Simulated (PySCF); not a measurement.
Gas-phase reaction: 2 H2SiNH ⇌ N2 + H + Si2H5

Method: PySCF energies plus ideal-gas RRHO corrections (1 bar). † marks an energy on the PBE0/def2-TZVP geometry and frequencies; other levels use their own. MP2 and CCSD(T) freeze the core. 6-31G* has spherical d functions here. Open shells (unrestricted): H (multiplicity 2), Si2H5 (multiplicity 2); the rest are closed-shell singlets. B3LYP is the form with VWN-RPA correlation. H2SiNH, Si2H5: computed as isolated molecules; such fragments, hydroxides, amides, oligomers or adducts are transient or little studied in the gas. MP2 isn't extrapolated to the basis-set limit. CCSD(T) isn't extrapolated to the basis-set limit.

PBE0/def2-QZVP† gives ΔH°(298 K) = 101 kJ.

Q: What do MP2/def2-TZVPP†, B3LYP/6-31G*, CCSD(T)/def2-TZVPP† give?

A: MP2/def2-TZVPP†: 106 kJ; B3LYP/6-31G*: 75 kJ; CCSD(T)/def2-TZVPP†: 96 kJ. For scale, ΔH°(298 K) is 101 kJ at this level, 111 kJ at ωB97M-V/def2-TZVP†, and runs from -111 to 608 kJ over the 20 levels computed.
